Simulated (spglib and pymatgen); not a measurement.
Space group I4/mmm (No. 139); a = 3.961 Å, b = 3.961 Å, c = 7.577 Å, α = 90.00°, β = 90.00°, γ = 90.00°

```
atom  site  symmetry       x       y       z
----  ----  --------  ------  ------  ------
Li      4d      -4m2  0.0000  0.5000  0.2500
Li      2b     4/mmm  0.0000  0.0000  0.5000
Pd      2a     4/mmm  0.0000  0.0000  0.0000
```

Question: Decompose the zone-centre vibrations into irreducible representations and say which are IR or Raman active.

Answer: Point group 4/mmm, 4 atoms in the primitive cell, 12 modes. Γ = B1g + Eg + 3A2u + 3Eu. Acoustic: A2u + Eu. IR active: 2A2u + 2Eu. Raman active: B1g + Eg. Silent: none. (Labels as in phonopy's character tables, standard setting.)

Coordinates from mp-976281 of the Materials Project (computed, not measured). Worked out with spglib and pymatgen to 0.01 Å.
